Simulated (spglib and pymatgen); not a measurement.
MnAu: one structure

```
MnAu
1.0
    3.18872     0.00000     0.00000
    0.00000     3.18872     0.00000
    0.00000     0.00000     3.30986
Mn Au
1 1
Direct
  0.50000   0.50000   0.50000
  0.00000   0.00000   0.00000
```

Question: Compute the reciprocal basis b1, b2, b3 (a_i·b_j = 2π δ_ij).

Answer: rows in 1/Å:
```
1.9704  0.0000  0.0000
0.0000  1.9704  0.0000
0.0000  0.0000  1.8983
```

Zone volume 7.371 Å⁻³.

Question: Reduce the Γ-centred 8×8×8 Monkhorst–Pack mesh by symmetry and time reversal: how many points are left?

Answer: 75 of 512.

The structure is the DFT-relaxed one (GGA, GGA+U or r2SCAN) of Materials Project entry mp-12675. Worked out with spglib and pymatgen to 0.01 Å.
